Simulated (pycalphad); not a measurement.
An equivalent pycalphad script:

```python
from pycalphad import Database, equilibrium, calculate, variables as v
import numpy as np
db = Database('COST507.tdb')
comps = ['AL', 'ZR', 'VA']
phases = ['AL2ZR', 'AL2ZR3', 'AL3ZR', 'AL3ZR2', 'AL3ZR5', 'AL4ZR5', 'ALZR', 'ALZR2', 'ALZR3', 'BCC_A2', 'FCC_A1', 'HCP_A3', 'LIQUID', 'OMEGA']
eq = equilibrium(db, comps, phases, {v.X('ZR'): 0.1233, v.T: np.arange(1850, 499, -75), v.P: 101325, v.N: 1}, output=['HM', 'SM'])
```

CALPHAD calculation (pycalphad, COST 507 light-alloy database (1999)), 1 atm. The database dates from 1999; later assessments differ in places, in temperatures and in the compounds included. Phase fractions are per mole of atoms. Diffusion is slow at the low end, where real alloys seldom reach equilibrium.

Results at three of the temperatures:

```
T = 1850.00 K, P = 101325 Pa, N = 1 mol of atoms
G = -127007 J/mol, H = 46061 J/mol, S = 93.55 J/(mol K)  (SER reference)
chemical potentials (J/mol): Al -116564, Zr -201264
phase             fraction      x(Al)      x(Zr)
LIQUID              1.0000     0.8767     0.1233
```

```
T = 1700.00 K, P = 101325 Pa, N = 1 mol of atoms
G = -113428 J/mol, H = 33735 J/mol, S = 86.57 J/(mol K)  (SER reference)
chemical potentials (J/mol): Al -101762, Zr -196376
phase             fraction      x(Al)      x(Zr)
LIQUID              0.7234     0.9251     0.0749
AL3ZR               0.2766     0.7500     0.2500
```

```
T = 575.00 K, P = 101325 Pa, N = 1 mol of atoms
G = -37617 J/mol, H = -12739 J/mol, S = 43.27 J/(mol K)  (SER reference)
chemical potentials (J/mol): Al -18841, Zr -171118
phase             fraction      x(Al)      x(Zr)
FCC_A1              0.5068     1.0000   9.66e-06
AL3ZR               0.4932     0.7500     0.2500
```

Changes of the phase set, refined by bisection:

```tsv
T (K)	phases above	phases below
1798.5	liquid	AL3ZR + liquid
933.9	AL3ZR + liquid	AL3ZR + fcc
```

Database names, with the compositions (at.%) that they take in these runs: AL3ZR: Al 75 Zr 25. FCC_A1 is fcc.
